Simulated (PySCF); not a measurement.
Gas-phase reaction: ZrI₄ + 2 Cl₂ → ZrCl₄ + 2 I₂

Method: PySCF energies plus ideal-gas RRHO corrections (1 bar). † marks an energy on the PBE0/def2-TZVP geometry and frequencies; other levels use their own. MP2 freezes the core. All species are closed-shell singlets. I, Zr: scalar-relativistic def2 core potential, no spin-orbit coupling. MP2 isn't extrapolated to the basis-set limit; its ΔH°(298 K) is -397.3 kJ in def2-SVP and -328.2 kJ in def2-TZVPP. The harmonic model lacks anharmonicity and excited electronic states, which grow with temperature; levels with a mode under 35 cm⁻¹ are left out. Soft modes under 120 cm⁻¹ make the harmonic entropy rough for ZrI₄, ZrCl₄.

```
level               ΔE electronic, kJ  ΔH°(298 K), kJ  ΔS°(298 K), J/K  ΔG°(1200 K), kJ
------------------  -----------------  --------------  ---------------  ---------------
M06-2X/def2-TZVP†                -370            -370               -3             -366
MP2/def2-SVP†                    -397            -397               -3             -393
PBE/def2-SVP                     -424            -424               -3             -420
PBE0/def2-TZVP                   -383            -383               -3             -379
LDA/def2-TZVP†                   -359            -359               -3             -355
ωB97X-V/def2-TZVP†               -402            -402               -3             -398
```
ΔH° is lowest at PBE/def2-SVP and highest at LDA/def2-TZVP†. No reference value is set beside these.
